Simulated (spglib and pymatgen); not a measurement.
# La5Pb3Se in P6₃/mcm

Space group P6₃/mcm (No. 193); a = b = 9.710 Å, c = 7.236 Å, α = β = 90.00°, γ = 120.00°

```csv
atom,site,symmetry,x,y,z
La,6g,m2m,0.2504,0.2504,0.2500
La,4d,3.2,0.3333,0.6667,0.0000
Pb,6g,m2m,0.6060,0.6060,0.2500
Se,2b,-3.m,0.0000,0.0000,0.0000
```

All La atoms are moved by 0.15 Å along [110], the rest is kept.

### Question
Give the symmetry of the changed crystal and its independent sites.

### Answer
Orthorhombic, point group mm2 (order 4, from 24), Pearson symbol oS36. Sites in one of the equivalent settings:

Space group Amm2 (No. 38); a = 7.236 Å, b = 16.818 Å, c = 9.710 Å, α = β = γ = 90.00°

```csv
atom,site,symmetry,x,y,z
La,4d,m..,0.0000,0.3748,0.3902
La,4e,m..,0.5000,0.1252,0.1407
La,2b,mm2,0.5000,0.5000,0.2650
La,2a,mm2,0.0000,0.0000,0.2659
La,8f,1,0.2500,0.3333,0.0154
Pb,4d,m..,0.0000,0.1970,0.1970
Pb,4e,m..,0.5000,0.3030,0.3030
Pb,2b,mm2,0.5000,0.5000,0.8940
Pb,2a,mm2,0.0000,0.0000,0.6060
Se,4c,.m.,0.2500,0.0000,0.0000
```

Coordinates from mp-1188274 of the Materials Project (computed, not measured). (spglib and pymatgen; tolerance 0.01 Å.)
